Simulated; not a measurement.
Input:
A basis named .json is the Basis Set Exchange file of that set.

Input for the program:
```yaml
crystal:
  periodic: [false, false, false]
  atoms:
    - {symbol: C, position_ang: [2.57584917, 0.08599120, -0.26287222]}
    - {symbol: C, position_ang: [1.25452401, 0.74798419, -0.38534816]}
    - {symbol: C, position_ang: [0.06742761, -0.18655414, -0.13070489]}
    - {symbol: C, position_ang: [-1.27206353, 0.52241310, -0.31579495]}
    - {symbol: C, position_ang: [-2.47308309, -0.40557879, -0.16867567]}
    - {symbol: O, position_ang: [0.16310535, -0.79884704, 1.15751809]}
    - {symbol: H, position_ang: [2.69683397, -0.76596817, 0.39045632]}
    - {symbol: H, position_ang: [3.45278281, 0.50938304, -0.73186918]}
    - {symbol: H, position_ang: [1.14575198, 1.20739824, -1.37375926]}
    - {symbol: H, position_ang: [1.17417493, 1.58900655, 0.32798337]}
    - {symbol: H, position_ang: [0.12654726, -1.02709307, -0.82794446]}
    - {symbol: H, position_ang: [-1.33613303, 1.33924337, 0.41368004]}
    - {symbol: H, position_ang: [-1.28268869, 0.99417315, -1.30303106]}
    - {symbol: H, position_ang: [-2.47031664, -0.89344270, 0.80606860]}
    - {symbol: H, position_ang: [-3.41044684, 0.14283004, -0.27531141]}
    - {symbol: H, position_ang: [-2.45541012, -1.18855513, -0.93040743]}
    - {symbol: H, position_ang: [0.13813667, -0.10173213, 1.82436504]}
basis:
  gaussian:
    orbitals: cc-pwCVTZ.json
magnetization: {spin_polarized: true, initial_magnetization: 1}
correlation: {method: ccsd_t, electrons: outside_noble_gas}
```

Question: What final total energy does it print?

Answer: -271.86385 Eh (CCSD(T)/cc-pwCVTZ).

It need not be the lowest isomer of its formula.
